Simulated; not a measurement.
C₂H₁₀SSi₂ (SMILES C[SiH2]S[SiH2]C), singlet, geometry from GFN2-xTB; CAM-B3LYP/def2-SVPD.

The program was given this input:
Input for the program:
```yaml
crystal:
  periodic: [false, false, false]
  atoms:
    - {symbol: Si, position_ang: [1.70337423, -0.50440212, -0.15842045]}
    - {symbol: C, position_ang: [3.18882571, 0.43385299, 0.53311037]}
    - {symbol: S, position_ang: [-0.03519457, 0.63451767, 0.39269232]}
    - {symbol: Si, position_ang: [-1.64759707, -0.50119613, -0.46392741]}
    - {symbol: C, position_ang: [-3.23579813, 0.41300590, -0.00900364]}
    - {symbol: H, position_ang: [1.56660664, -1.83807599, 0.42366449]}
    - {symbol: H, position_ang: [1.73337407, -0.59814521, -1.61669394]}
    - {symbol: H, position_ang: [3.24983454, 1.43451622, 0.11495194]}
    - {symbol: H, position_ang: [3.12121282, 0.53433549, 1.61257210]}
    - {symbol: H, position_ang: [4.11332713, -0.08526685, 0.30039269]}
    - {symbol: H, position_ang: [-1.43352991, -0.56114490, -1.90850196]}
    - {symbol: H, position_ang: [-1.59773126, -1.84733921, 0.10322476]}
    - {symbol: H, position_ang: [-3.22999427, 1.42686927, -0.39881545]}
    - {symbol: H, position_ang: [-4.10312200, -0.09871983, -0.41425896]}
    - {symbol: H, position_ang: [-3.35591043, 0.47791054, 1.06861682]}
basis:
  gaussian:
    orbitals: def2-SVPD
hamiltonian:
  xc: cam_b3lyp
```

Question: What does the program print? Leave out banner, timings and long lists.

Answer: 
```
Functional definition: CAM-B3LYP
1727 factors; their error is unknown
775 factors; integrals over basis functions are off by at most 1.4e-5 eV
mean field evaluation 1: about -28813.2108 eV, gradient 4.9e1 eV
mean field evaluation 2: about -28814.1402 eV, gradient 4.3e1 eV
mean field evaluation 4: about -28818.9113 eV, gradient 7.4e-1 eV
mean field evaluation 8: about -28819.0554 eV, gradient 1.7e-1 eV
mean field evaluation 16: about -28819.0554 eV, gradient 5.2e-5 eV
mean field -28819.05542352 eV, -1059.0807525571 hartree, gradient 5.2e-5 eV, S^2 0.000000; 0 other end points of the search recorded, 0 dependent functions left out
reference -28819.05559364 eV, -1059.0807588088 hartree; 33, 33 occupied and 162, 162 virtual orbitals, 1727 factors
Total energy: -28819.05559364 eV, -1059.0807588088 hartree
```
